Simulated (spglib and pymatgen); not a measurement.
```cif
data_Br24In8Rb8
_chemical_formula_sum 'Rb8 In8 Br24'
_space_group_name_H-M_alt 'Fm-3m'
_space_group_IT_number 225
_space_group_name_Hall '-F 4 2 3'
_cell_length_a 11.45193
_cell_length_b 11.45193
_cell_length_c 11.45193
_cell_angle_alpha 90.000
_cell_angle_beta 90.000
_cell_angle_gamma 90.000
loop_
_atom_site_label
_atom_site_type_symbol
_atom_site_symmetry_multiplicity
_atom_site_Wyckoff_symbol
_atom_site_fract_x
_atom_site_fract_y
_atom_site_fract_z
_atom_site_occupancy
Rb1 Rb 8 c 0.25000 0.25000 0.25000 1
In1 In 4 b 0.50000 0.50000 0.50000 1
In2 In 4 a 0.00000 0.00000 0.00000 1
Br1 Br 24 e 0.00000 0.00000 0.23595 1
```

**Question.** How many optical modes are there at Γ, of which symmetry, and which show in IR and Raman spectra?

**Answer.** Point group m-3m, 10 atoms in the primitive cell, 30 modes. Γ = A1g + Eg + T1g + 2T2g + 5T1u + T2u. Acoustic: T1u. IR active: 4T1u. Raman active: A1g + Eg + 2T2g. Silent: T1g + T2u. (Labels as in phonopy's character tables, standard setting.)

The structure is the DFT-relaxed one (GGA, GGA+U or r2SCAN) of Materials Project entry mp-1110737. Worked out with spglib and pymatgen to 0.01 Å.
